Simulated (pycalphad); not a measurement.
Computed with pycalphad from the COST 507 light-alloy database (1999), at 1 atm. No gas phase is included, though pure Mg would boil below 1327 °C. The database dates from 1999; later assessments differ in places, in temperatures and in the compounds included. Kinetics are ignored, which matters at the lower temperatures.

Molar enthalpy of Cu-14.35Mg (at.%) in equilibrium (SER reference):

```
T (°C)  H (kJ/mol)              phases
------  ----------  ------------------
1327         44.80              LIQUID
1252         42.41              LIQUID
1177         40.03              LIQUID
1102         37.64              LIQUID
1027         35.27              LIQUID
952          32.94              LIQUID
902          31.41              LIQUID
877          30.65              LIQUID
802          25.98     LIQUID + FCC_A1
727          21.24     LIQUID + FCC_A1
702          14.56  FCC_A1 + LAVES_C15
677          13.76  FCC_A1 + LAVES_C15
652          12.97  FCC_A1 + LAVES_C15
577          10.63  FCC_A1 + LAVES_C15
502           8.35  FCC_A1 + LAVES_C15
427           6.12  FCC_A1 + LAVES_C15
352           3.95  FCC_A1 + LAVES_C15
277           1.85  FCC_A1 + LAVES_C15
202          -0.19  FCC_A1 + LAVES_C15
127          -2.15  FCC_A1 + LAVES_C15
```

Cooling from 877 °C to 702 °C, across the freezing range, releases 16.1 kJ/mol, or 278 J/g. The slope is 30 J/(mol K) in the liquid and 32 J/(mol K) just below the solidus, where it includes any heat of precipitation. Liquidus 856 °C, solidus 725 °C. Changes were sought between steps of 25 K, so a narrower field can be missed.

Database names, with the compositions (at.%) that they take in these runs: LAVES_C15: Cu 67-69 Mg 31-33. FCC_A1 is fcc.
